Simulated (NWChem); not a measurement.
Molecule: C₂H₅FSi; SMILES C(=C)(F)[SiH3]

All runs: NWChem. Pople sets run with spherical d functions. Medium grid unless said otherwise, to which SCAN and Minnesota functionals are sensitive. Geometry: optimised at PBE-D3(BJ)/def2-SVP.

Task: Order these by “highest occupied level (eV)”, lowest first: Hartree-Fock/6-31G*; N12/6-31G*; B3LYP/6-31G*; r2SCAN0/6-31G*; MPW1K/6-31G*.

Result: Hartree-Fock/6-31G* (-10.19), MPW1K/6-31G* (-8.39), r2SCAN0/6-31G* (-7.65), B3LYP/6-31G* (-7.15), N12/6-31G* (-6.00)
